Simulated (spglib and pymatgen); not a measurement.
Simulated powder pattern, Cu Kα1, λ = 1.54056 Å (kinematic, ideal powder, no thermal factors, no anomalous dispersion; the 14 strongest lines at most, above 1 %, up to 2θ = 90°):

```tsv
2θ (°)	I/Imax (%)
30.42	33
32.73	5.6
33.64	100
36.33	19
48.09	20
48.53	11
56.13	28
58.36	14
62.10	8.5
63.66	21
70.72	11
80.30	6.8
80.96	8.8
89.62	5.4
```

Task: To which candidate does the pattern belong?
A) NiSeO3, Pnma (No. 62), a = 5.8723 Å, b = 7.4979 Å, c = 4.9412 Å, α = β = γ = 90.00°
B) La2NiO4, I4/mmm (No. 139), a = b = 3.9241 Å, c = 12.5204 Å, α = β = γ = 90.00°
C) Fe2NiO4, Fd-3m, origin choice 1 (No. 227), a = b = c = 8.4800 Å, α = β = γ = 90.00°
D) SrSeO4, P2₁/c (No. 14), a = 6.8788 Å, b = 7.3607 Å, c = 8.6774 Å, α = γ = 90.00°, β = 127.12°

Result: A, NiSeO3, Pnma (No. 62), a = 5.8723 Å, b = 7.4979 Å, c = 4.9412 Å, α = β = γ = 90.00°

Other candidates: Fe2NiO4, DFT-relaxed, Materials Project mp-22684; La2NiO4, DFT-relaxed, Materials Project mp-21326; SrSeO4, DFT-relaxed, Materials Project mp-4092.

The structure is the DFT-relaxed one (GGA, GGA+U or r2SCAN) of Materials Project entry mp-20460. By spglib and pymatgen, symprec 0.01 Å.
